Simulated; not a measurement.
Space group Fm-3m (No. 225); a = b = c = 6.0467 Å, α = β = γ = 90.00°

```csv
atom,site,symmetry,x,y,z
Si,4a,m-3m,0.0000,0.0000,0.0000
Rh,4b,m-3m,0.5000,0.5000,0.5000
Rh,8c,-43m,0.2500,0.2500,0.2500
```

Task: Expand the sites to the full conventional cell.

Result: 16 atoms, in fractional coordinates:

| atom | x | y | z |
|---|---|---|---|
| Si | 0.0000 | 0.0000 | 0.0000 |
| Si | 0.0000 | 0.5000 | 0.5000 |
| Si | 0.5000 | 0.0000 | 0.5000 |
| Si | 0.5000 | 0.5000 | 0.0000 |
| Rh | 0.0000 | 0.0000 | 0.5000 |
| Rh | 0.0000 | 0.5000 | 0.0000 |
| Rh | 0.5000 | 0.0000 | 0.0000 |
| Rh | 0.5000 | 0.5000 | 0.5000 |
| Rh | 0.2500 | 0.2500 | 0.2500 |
| Rh | 0.2500 | 0.2500 | 0.7500 |
| Rh | 0.2500 | 0.7500 | 0.2500 |
| Rh | 0.2500 | 0.7500 | 0.7500 |
| Rh | 0.7500 | 0.2500 | 0.2500 |
| Rh | 0.7500 | 0.2500 | 0.7500 |
| Rh | 0.7500 | 0.7500 | 0.2500 |
| Rh | 0.7500 | 0.7500 | 0.7500 |

The structure was relaxed: PBE, not spin-polarised, no dispersion term. This is a model phase: the elements were set into a structure type, and it need not exist. By spglib and pymatgen, symprec 0.01 Å.
